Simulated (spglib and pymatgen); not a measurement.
# TbCu4Au in F-43m

Space group F-43m (No. 216); a = b = c = 7.0634 Å, α = β = γ = 90.00°

```
atom  site  symmetry       x       y       z
----  ----  --------  ------  ------  ------
Tb      4a      -43m  0.0000  0.0000  0.0000
Cu     16e       .3m  0.3762  0.3762  0.3762
Au      4d      -43m  0.7500  0.7500  0.7500
```

Question: Describe the stacking of atomic layers parallel to (111) and the surface mesh of an ideal cut.

Answer: Surface mesh 4.995 Å × 4.995 Å, angle 120.0°, area 21.60 Å². The stacking repeats (up to a lateral shift) every 4.078 Å. Layers (atoms within 0.1 Å grouped), per mesh:

```json
[
 {"layer": "1", "height (Å)": "0.00", "atoms": "Tb", "gap to next (Å)": "0.52"},
 {"layer": "2", "height (Å)": "0.52", "atoms": "Cu", "gap to next (Å)": "0.50"},
 {"layer": "3", "height (Å)": "1.02", "atoms": "Au", "gap to next (Å)": "1.52"},
 {"layer": "4", "height (Å)": "2.54", "atoms": "Cu3", "gap to next (Å)": "1.53"}
]
```

The structure is the DFT-relaxed one (GGA, GGA+U or r2SCAN) of Materials Project entry mp-1077752. Worked out with spglib and pymatgen to 0.01 Å.
